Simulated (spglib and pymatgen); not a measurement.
BaNd$_{2}$CoO$_{5}$ structure problem

Space group Immm (No. 71); a = 3.809 Å, b = 5.969 Å, c = 11.859 Å, α = β = γ = 90.00°

| atom | site | symmetry | x | y | z |
|---|---|---|---|---|---|
| Ba | 2a | mmm | 0.0000 | 0.0000 | 0.0000 |
| Nd | 4j | mm2 | 0.0000 | 0.5000 | 0.2026 |
| Co | 2c | mmm | 0.0000 | 0.0000 | 0.5000 |
| O | 8l | m.. | 0.0000 | 0.2428 | 0.3543 |
| O | 2d | mmm | 0.0000 | 0.5000 | 0.0000 |

Q: Treat the ions as point charges Ba +2, Nd +3, Co +2, O -2: what are the Madelung potentials and the lattice sum per formula unit?

A: Ewald energy -234.46 eV per BaNd2CoO5 (-22622 kJ/mol). Potentials: Ba (2a) -17.95 V, Nd (4j) -29.04 V, Co (2c) -26.57 V, O (8l) 20.32 V, O (2d) 21.53 V (zero of potential: the cell average). This is the point-charge term alone, without repulsion, polarisation or covalency.

Coordinates from mp-19118 of the Materials Project (computed, not measured). (spglib and pymatgen; tolerance 0.01 Å.)
